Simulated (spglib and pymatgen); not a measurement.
**InGa(CuTe₂)₂: a form to analyse**

```
CELL_PARAMETERS angstrom
     -3.08488     3.08488     6.14435
      3.08488    -3.08488     6.14435
      3.08488     3.08488    -6.14435
ATOMIC_POSITIONS crystal
  In 0.50000 0.50000 0.00000
  Ga 0.75000 0.25000 0.50000
  Cu 0.25000 0.75000 0.50000
  Cu 0.00000 0.00000 0.00000
  Te 0.63244 0.64249 0.53497
  Te 0.35751 0.89248 0.98995
  Te 0.10752 0.09747 0.46503
  Te 0.90253 0.36756 0.01005
```

### Question
Convert this structure to an XYZ file.

### Answer

```xyz
8
Lattice="-3.0849 3.0849 6.1443 3.0849 -3.0849 6.1443 3.0849 3.0849 -6.1443" Properties=species:S:1:pos:R:3 pbc="T T T"
In     0.0000     0.0000     6.1443
Ga     0.0000     3.0849     3.0722
Cu     3.0849     0.0000     3.0722
Cu     0.0000     0.0000     0.0000
Te     1.6813     1.6193     4.5466
Te     4.7042     1.4036     1.5978
Te     1.4036     1.4656    -1.5978
Te    -1.6193     1.6813     7.7421
```

Coordinates from mp-1224050 of the Materials Project (computed, not measured). By spglib and pymatgen, symprec 0.01 Å.
